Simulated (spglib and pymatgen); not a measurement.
Total pair distribution g(r) of the ideal crystal, all pairs weighted alike, broadened by a Gaussian of σ = 0.08 Å:

(r (Å), g(r)): (1.3, 0.00); (1.4, 0.04); (1.5, 0.43); (1.6, 1.25); (1.7, 1.66); (1.8, 0.97); (1.9, 0.86); (2.0, 0.95); (2.1, 0.27); (2.2, 0.25); (2.3, 0.57); (2.4, 0.34); (2.5, 0.74); (2.6, 2.43); (2.7, 2.37); (2.8, 1.08); (2.9, 1.26); (3.0, 1.78); (3.1, 1.79); (3.2, 0.61); (3.3, 0.19); (3.4, 0.46); (3.5, 0.65); (3.6, 0.56); (3.7, 0.45); (3.8, 0.95); (3.9, 1.45); (4.0, 0.91); (4.1, 0.64); (4.2, 0.55); (4.3, 0.40); (4.4, 0.88); (4.5, 1.29); (4.6, 1.60); (4.7, 1.87); (4.8, 1.55); (4.9, 1.66); (5.0, 2.05); (5.1, 1.41); (5.2, 0.54); (5.3, 0.40); (5.4, 0.37); (5.5, 0.45); (5.6, 0.58); (5.7, 0.86); (5.8, 0.78); (5.9, 0.64); (6.0, 0.80)

Task: Pick the candidate that matches the pair distribution.
(A) LiVO3, C2/c (No. 15), a = 10.2627 Å, b = 8.3271 Å, c = 5.8346 Å, α = γ = 90.00°, β = 111.59°
(B) V2OF5, P3₂ (No. 145), a = b = 5.0908 Å, c = 13.2501 Å, α = β = 90.00°, γ = 120.00°
(C) Cs2VF6, Cmcm (No. 63), a = 6.1796 Å, b = 14.6041 Å, c = 7.2378 Å, α = β = γ = 90.00°
(D) VOF3, P-42₁m (No. 113), a = b = 8.0787 Å, c = 3.9066 Å, α = β = γ = 90.00°

Result: D, VOF3, P-42₁m (No. 113), a = b = 8.0787 Å, c = 3.9066 Å, α = β = γ = 90.00°

Other candidates: Cs2VF6, DFT-relaxed, Materials Project mp-27239; V2OF5, DFT-relaxed, Materials Project mp-1648259; LiVO3, DFT-relaxed, Materials Project mp-19373.

The structure is the DFT-relaxed one (GGA, GGA+U or r2SCAN) of Materials Project entry mp-764274. By spglib and pymatgen, symprec 0.01 Å.
